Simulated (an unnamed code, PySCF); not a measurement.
AlF, charge +1, doublet, geometry from GFN2-xTB (such geometries of metal compounds can be far from the true shape) (a state made from the parent by changing its charge; the spin is typed, not shown lowest). Base run: B3LYP/cc-pVTZ run with PySCF.

Here is a job for PySCF.
```python
from pyscf import gto, scf, dft

mol = gto.M(
    atom='''
Al   -0.00000000   -0.00000000   -0.66021497
F     0.00000000    0.00000000    0.95364384
''',
    basis='cc-pvtz',
    charge=1,
    spin=1,
    verbose=4,
)

mf = dft.UKS(mol)
mf.xc = 'b3lyp'
mf.kernel()
```

The same geometry, method and basis name were run in the unnamed code and PySCF, at each program's defaults and at the settings that a row names. The base is PySCF at its defaults. Differences at the defaults can come from grids, fitting, cores and function types together.

```tsv
code and settings	ΔE vs base (mEh)	basis functions	E (Eh)	SCF cycles
PySCF, defaults (exact integrals, its default grid, spherical functions)	0.000	64	-342.04620	9
unnamed code, defaults (factorised integrals, its default grid, spherical functions)	0.004	64	-342.04620	-
PySCF, density fitting with def2-universal-jkfit	-0.019	64	-342.04622	9
PySCF, fine grid	-0.003	64	-342.04621	9
unnamed code, high accuracy	-0.003	64	-342.04621	-
```

Open shells are given as the SCF converged; they aren't shown to be the lowest states, and a large step between rows can be another state.
